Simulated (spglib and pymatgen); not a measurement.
**YZnGe in P6₃/mmc**

Space group P6₃/mmc (No. 194); a = b = 4.186 Å, c = 15.909 Å, α = β = 90.00°, γ = 120.00°

```tsv
atom	site	symmetry	x	y	z
Y	2b	-6m2	0.0000	0.0000	0.2500
Y	2a	-3m.	0.0000	0.0000	0.0000
Zn	4f	3m.	0.3333	0.6667	0.1454
Ge	4f	3m.	0.6667	0.3333	0.1149
```

Task: Do the factor-group analysis of the Γ-point phonons.

Result: Point group 6/mmm, 12 atoms in the primitive cell, 36 modes. Γ = 2A1g + 3B1g + 2E1g + 3E2g + 4A2u + 3B2u + 4E1u + 3E2u. Acoustic: A2u + E1u. IR active: 3A2u + 3E1u. Raman active: 2A1g + 2E1g + 3E2g. Silent: 3B1g + 3B2u + 3E2u. (Labels as in phonopy's character tables, standard setting.)

Structure: Materials Project mp-13160, relaxed with DFT. Worked out with spglib and pymatgen to 0.01 Å.
